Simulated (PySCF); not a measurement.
Gas-phase reaction: 6 (CH3)2SiCl2 → 4 CH3SiCl3 + C2H6 + 2 (CH3)3Si

Computed with PySCF and rigid-rotor harmonic-oscillator thermochemistry at 1 bar. † marks an energy on the PBE0/def2-TZVP geometry and frequencies; other levels use their own. MP2 freezes the core. 6-31G* has spherical d functions here. Open shells (unrestricted): (CH3)3Si (multiplicity 2); the rest are closed-shell singlets. (CH3)3Si: computed as isolated molecules; such fragments, hydroxides, amides, oligomers or adducts are transient or little studied in the gas. MP2 isn't extrapolated to the basis-set limit.

```json
[
 {"level": "HF/6-31G*", "ΔH°(298 K), kJ": "417"},
 {"level": "HF/def2-TZVP†", "ΔH°(298 K), kJ": "(withheld)"},
 {"level": "MP2/def2-TZVPP†", "ΔH°(298 K), kJ": "(withheld)"},
 {"level": "PBE/def2-SVP", "ΔH°(298 K), kJ": "430"},
 {"level": "PBE/def2-TZVP†", "ΔH°(298 K), kJ": "(withheld)"},
 {"level": "PBE0/def2-QZVP†", "ΔH°(298 K), kJ": "449"},
 {"level": "r2SCAN/def2-TZVP†", "ΔH°(298 K), kJ": "(withheld)"},
 {"level": "LDA/def2-TZVP†", "ΔH°(298 K), kJ": "488"},
 {"level": "ωB97M-V/def2-TZVP†", "ΔH°(298 K), kJ": "497"}
]
```

Some entries are withheld; supply them.


- HF/def2-TZVP†, ΔH°(298 K), kJ: 399
- MP2/def2-TZVPP†, ΔH°(298 K), kJ: 484
- PBE/def2-TZVP†, ΔH°(298 K), kJ: 431
- r2SCAN/def2-TZVP†, ΔH°(298 K), kJ: 450
